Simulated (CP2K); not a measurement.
Band structure of Bi2S3 (P1, 20 atoms in the cell).

```xyz
20
Lattice="11.5936 0.0000 0.0000 0.0000 3.9978 0.0000 0.0000 0.0000 11.1606" Properties=species:S:1:pos:R:3 pbc="T T T"
Bi     0.2548     0.9605     3.6162
Bi    11.3292     3.0447     7.5134
Bi     5.5888     2.9777     9.2379
Bi     5.9565     1.1489     2.0171
Bi     1.9102     2.9563     0.4706
Bi     9.7340     0.9735    10.7501
Bi     4.0521     0.9571     6.0063
Bi     7.6053     3.0414     5.3104
S      5.1367     2.9776     4.1210
S      6.3330     1.0289     6.9854
S      0.6457     0.9745     9.5335
S     11.1371     2.9508     1.4678
S      1.4604     2.9700     4.9472
S     10.1478     1.1670     6.1923
S      4.4327     1.0109    10.6347
S      7.1637     2.9450     0.5142
S      8.0632     1.1376     3.4997
S      3.3520     2.8541     7.6824
S      9.2211     3.0244     8.9887
S      2.4117     0.8770     2.1171
```

Method of the run: LDA (Pade form), GPW, DZVP-MOLOPT-SR-GTH basis, GTH-PADE potentials (GTH_POTENTIALS) run with CP2K.

Settings: CUTOFF = 400 Ry; REL_CUTOFF = 60 Ry; SMEAR/METHOD = GAUSSIAN; SIGMA = 0.05 eV; KPOINTS/SCHEME = MONKHORST-PACK 2 3 2; GAMMA_CENTERED = T; XC_FUNCTIONAL = PADE; Bi/BASIS_SET = DZVP-MOLOPT-SR-GTH; Bi/POTENTIAL = GTH-PADE-q5; S/BASIS_SET = DZVP-MOLOPT-SR-GTH; S/POTENTIAL = GTH-PADE-q6; METHOD = GPW; EPS_DEFAULT = 1e-10; EXTRAPOLATION = USE_GUESS.

The starting cell comes from a database of computed structures (which also holds hypothetical and non-ambient phases and stackings), without a prior relaxation at this level. Its atoms were displaced at random from the sites of space group no. 62. Spin-orbit coupling is off. Values carry the incompleteness of an atom-centred basis.

Predict the gap along the standard path and the places of the band edges.

The gap along the path is 1.03 eV, from Z to a point between Y and Γ; the smallest direct gap on it is 1.11 eV.

Levels in eV from the top of the valence band on the SCF mesh, bands 53 to 57:
| point | 53 | 54 | 55 | 56 | 57 |
|---|---|---|---|---|---|
| Γ | -0.40 | -0.35 | -0.20 | -0.13 | 1.19 |
| X | -0.64 | -0.55 | -0.35 | -0.25 | 1.80 |
| S | -0.77 | -0.62 | -0.56 | -0.51 | 1.50 |
| Y | -0.51 | -0.37 | -0.23 | -0.18 | 1.11 |
| Z | -0.37 | -0.33 | -0.15 | 0.00 | 1.31 |
| U | -0.54 | -0.52 | -0.41 | -0.27 | 1.92 |
| R | -0.81 | -0.76 | -0.68 | -0.64 | 1.64 |
| T | -0.45 | -0.42 | -0.29 | -0.19 | 1.23 |

Higher empty bands are left out: an atom-centred basis made for the valence describes them poorly.
